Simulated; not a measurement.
Consider TiSe2 (1T sheet).

The cell holds 3 atoms: 1 Ti and 2 Se. Its edges and angles: a = 3.541 Å, b = 3.541 Å, c = 29.711 Å, α = 90.0°, β = 90.0°, γ = 120.0°. Vacuum lies along c.

```xyz
3
Lattice="0.0000 2.5036 2.5036 2.5036 -2.5036 0.0000 17.1539 17.1539 -17.1539" Properties=species:S:1:pos:R:3
Ti    5.4720    5.4720   -5.4720
Se    8.0338    5.5302   -5.5302
Se    5.4139    5.4139   -2.9103
```

The structure was relaxed with PBE. The structure was generated from a model, not taken from a measurement. The runs that relaxed it are not among those shown. The program's search for lower electronic states was switched off, so nothing shows that the state found is the lowest. PAW set soft_2, made with PBE.

A constrained-RPA run (non-magnetic PBE; Ti d + anion p, bands v6 to c5, 6×6×1 mesh, medium accuracy) builds 11 functions on bands 8.6 eV wide, with 12.0 electrons in the window. The bare on-site interaction is 16.9 eV and the bare J 0.58 eV.

What U and J survive the screening?

On the Ti d shell, U = 9.45 eV (56 % of the bare value), U′ = 8.49 eV, J = 0.47 eV.

The parent state is non-magnetic and the interaction static (zero frequency); U depends on the window and the orbitals, so it belongs to this model alone. A window that holds the anion p bands defines a model with explicit ligands; its U belongs to that model and is not the U of DFT+U.

The run (SCF and constrained RPA, PBE, TiSe2, 3 atoms, k-mesh 12×12×1, cutoff 420 eV, screening k-mesh 6×6×1) took 13 min on 4 threads of Arm Neoverse V1, shared host.

[Paths, hosts, dates, memory and timing lines, banners, echoed tables and standing remarks are left out of the program output.]

[Logs are printed without paths, hosts, clocks, repeated set-up lines and the standing remarks that a program may print on its own settings, such as how far it seeks lower states.]

[Runs of the session that timed out or met a known fault of the program may be left out.]

[Hosts, paths, dates, database ids (printed as entryN), source tags and the programs' standing remarks are cut or masked in the printed files.]
